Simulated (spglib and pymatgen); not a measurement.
## NdH₃O₃: a form to analyse

Space group P6₃/m (No. 176); a = 6.4247 Å, b = 6.4247 Å, c = 3.7255 Å, α = 90.00°, β = 90.00°, γ = 120.00°

```csv
atom,site,symmetry,x,y,z
Nd,2c,-6..,0.3333,0.6667,0.2500
H,6h,m..,0.2750,0.1398,0.2500
O,6h,m..,0.3916,0.3094,0.2500
```

### Question
Which lines does a powder of this crystal give with Cu Kα radiation (λ = 1.54184 Å)?

### Answer
Simulated powder pattern, Cu Kα, λ = 1.54184 Å (kinematic, ideal powder, no thermal factors, no anomalous dispersion; the 30 strongest lines at most, above 1 %, up to 2θ = 90°):

```csv
2θ (°),d (Å),I/Imax (%),hkl
15.93,5.564,95,(1 0 -1 0)
27.77,3.212,68,(1 1 -2 0)
28.84,3.096,100,(1 0 -1 1)
32.18,2.782,17,(2 0 -2 0)
36.95,2.433,5.2,(1 1 -2 1)
40.47,2.229,72,(2 0 -2 1)
43.01,2.103,13,(2 1 -3 0)+(1 2 -3 0)
48.90,1.863,12,(0002)
49.12,1.855,25,(3 0 -3 0)
49.79,1.831,63,(2 1 -3 1)+(1 2 -3 1)
51.75,1.766,9.0,(1 0 -1 2)
57.16,1.611,20,(1 1 -2 2)
57.37,1.606,11,(2 2 -4 0)
59.74,1.548,5.7,(2 0 -2 2)
59.94,1.543,6.1,(3 1 -4 0)+(1 3 -4 0)
65.47,1.426,20,(1 3 -4 1)+(3 1 -4 1)
67.13,1.394,6.9,(2 1 -3 2)+(1 2 -3 2)
67.31,1.391,2.9,(4 0 -4 0)
71.83,1.314,15,(3 0 -3 2)
72.54,1.303,5.7,(4 0 -4 1)
74.31,1.276,2.9,(2 3 -5 0)+(3 2 -5 0)
78.66,1.216,8.7,(2 2 -4 2)
78.83,1.214,10,(4 1 -5 0)+(1 4 -5 0)
79.00,1.212,6.2,(1 0 -1 3)
79.35,1.208,18,(2 3 -5 1)+(3 2 -5 1)
80.89,1.188,5.1,(3 1 -4 2)+(1 3 -4 2)
85.66,1.134,7.5,(2 0 -2 3)
87.53,1.115,2.8,(4 0 -4 2)
87.70,1.113,1.3,(5 0 -5 0)
```

Coordinates from mp-625397 of the Materials Project (computed, not measured). By spglib and pymatgen, symprec 0.01 Å.
